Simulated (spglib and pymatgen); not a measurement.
Space group Pca2₁ (No. 29); a = 6.2394 Å, b = 7.2987 Å, c = 6.2203 Å, α = 90.00°, β = 90.00°, γ = 90.00°

| atom | site | symmetry | x | y | z |
|---|---|---|---|---|---|
| Li | 4a | 1 | 0.2511 | 0.0042 | 0.3495 |
| Sb | 4a | 1 | 0.0080 | 0.5139 | 0.0560 |
| S | 4a | 1 | 0.5026 | 0.1517 | 0.0967 |

**Question.** Do the factor-group analysis of the Γ-point phonons.

**Answer.** Point group mm2, 12 atoms in the primitive cell, 36 modes. Γ = 9A1 + 9A2 + 9B1 + 9B2. Acoustic: A1 + B1 + B2. IR active: 8A1 + 8B1 + 8B2. Raman active: 8A1 + 9A2 + 8B1 + 8B2. Silent: none. (Labels as in phonopy's character tables, standard setting.)

The structure is the DFT-relaxed one (GGA, GGA+U or r2SCAN) of Materials Project entry mp-1176579. Analysis: spglib and pymatgen, 0.01 Å.
